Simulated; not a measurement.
H₂I₂Si, triplet, at the geometry of the source list (a higher spin typed on purpose: for a closed-shell molecule this is an excited state) (all electrons, no relativity); SVWN5/STO-3G.

The input:
Input for the program:
```yaml
crystal:
  periodic: [false, false, false]
  atoms:
    - {symbol: Si, position_ang: [-0.00390000, -0.26580000, 0.00550000]}
    - {symbol: I, position_ang: [2.01550000, 1.13410000, 0.00510000]}
    - {symbol: I, position_ang: [-1.98110000, 1.19200000, -0.05340000]}
    - {symbol: H, position_ang: [-0.03290000, -1.00430000, 1.25140000]}
    - {symbol: H, position_ang: [0.00240000, -1.05600000, -1.20860000]}
basis:
  gaussian:
    orbitals: STO-3G
hamiltonian:
  xc: {name: SVWN5}
magnetization: {spin_polarized: true, initial_magnetization: 2}
```

Output, abridged:

```
Functional definition: SVWN5
686 factors; integrals over basis functions are off by at most 1.7e-5 eV
mean field evaluation 1: about -380399.1132 eV, gradient 9.7e0 eV
mean field evaluation 2: about -380398.9542 eV, gradient 9.9e0 eV
mean field evaluation 4: about -380398.2796 eV, gradient 5.9e0 eV
mean field evaluation 8: about -380399.4099 eV, gradient 3.6e0 eV
mean field evaluation 16: about -380399.6160 eV, gradient 3.2e-1 eV
mean field evaluation 32: about -380399.8392 eV, gradient 7.3e-2 eV
mean field evaluation 64: about -380399.6975 eV, gradient 1.7e0 eV
mean field -380399.84142541 eV, -13979.4363281104 hartree, gradient 7.2e-6 eV, S^2 2.000196; 8 other end points of the search recorded, 0 dependent functions left out
reference -380399.84144285 eV, -13979.4363287512 hartree; 62, 60 occupied and 3, 5 virtual orbitals, 686 factors
Total energy: -380399.84144285 eV, -13979.4363287512 hartree
```
